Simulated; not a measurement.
# CrGe2: one structure

CrGe2: orthorhombic, a = 4.7351 Å, b = 8.3939 Å, c = 8.5534 Å, α = 90.00°, β = 90.00°, γ = 90.00°.

### Question
Compute d for (2 -1 3) and (-2 2 1) and their interplanar angle.

### Answer
d(2 -1 3) = 1.780 Å, d(-2 2 1) = 2.005 Å, angle between normals 126.3°; both lie in the zone [-7 -8 2].

### Question
Give the spacings of the planes (1 3 -2) and (-1 1 0) and the angle between them.

### Answer
d(1 3 -2) = 2.099 Å, d(-1 1 0) = 4.124 Å, angle between normals 91.0°; both lie in the zone [112].

### Question
Give the spacings of the planes (0 2 -1) and (3 2 -2) and the angle between them.

### Answer
d(0 2 -1) = 3.768 Å, d(3 2 -2) = 1.396 Å, angle between normals 63.7°; both lie in the zone [-2 -3 -6].

Relaxed structure: PBE, not spin-polarised, no dispersion term. The cell is a decorated prototype, which may or may not be a known phase. Analysis: spglib and pymatgen, 0.01 Å.
